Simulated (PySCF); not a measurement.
H5NbO5, multiplicity 1. Atoms are numbered in the order given.

```xyz
11

Nb     0.0552     0.0279     0.0000
O     -0.4293    -1.8477     0.0000
H     -1.3566    -2.1469     0.0000
O      0.1174     1.9266     0.0000
H     -0.2414     2.8269     0.0000
O      1.0665    -0.1751     1.6191
H      1.1283    -1.0602     2.0232
O     -1.9060     0.1726     0.0000
H     -2.2432     1.0868     0.0000
O      1.0665    -0.1751    -1.6191
H      1.1283    -1.0602    -2.0232
```
Charge 0, spin multiplicity 1.

Geometry: PBE-D3(BJ)/def2-SVP. The geometry has at least one imaginary mode, so it is a saddle point at that level. The multiplicity is an assumed one; other spin states were not compared. The def2 effective core potentials stand for the cores of Nb; spin–orbit coupling is left out. The values are those of a single conformer.

All values below come from PBE-D3(BJ)/def2-SVP run with PySCF.

Frequencies are harmonic and unscaled.

Computed vibrational spectrum:
```tsv
mode	ν (cm⁻¹)	IR (km/mol)	moving atoms (share of kinetic energy)
1	33i	1.6	O 66 %, H 33 %
2	123	0.7	O 75 %, H 23 %
3	124	10.1	O 50 %, H 38 %, Nb 12 %
4	194	0.9	O 58 %, H 38 %
5	195	5.4	O 59 %, H 21 %, Nb 20 %
6	214	25.7	O 66 %, Nb 20 %, H 15 %
7	280	75.5	H 51 %, O 49 %
8	284	76.9	H 68 %, O 32 %
9	319	0.3	H 62 %, O 35 %
10	347	102.5	H 69 %, O 30 %
11	397	255.4	H 67 %, O 31 %
12	448	191.4	H 66 %, O 33 %
13	449	2.0	H 90 %, O 10 %
14	526	144.9	O 53 %, H 47 %
15	556	261.8	H 75 %, O 25 %
16	564	170.9	H 70 %, O 30 %
17	597	64.6	O 79 %, H 17 %
18	677	157.7	H 48 %, O 44 %
19	681	161.0	O 54 %, Nb 23 %, H 22 %
20	697	12.0	O 89 %, H 10 %
21	702	158.5	O 62 %, Nb 24 %, H 14 %
22	765	112.8	H 48 %, O 36 %, Nb 15 %
23	3739	75.3	H 94 %
24	3745	139.5	H 94 %
25	3748	85.2	H 94 %
26	3757	154.7	H 94 %
27	3824	206.8	H 94 %
```
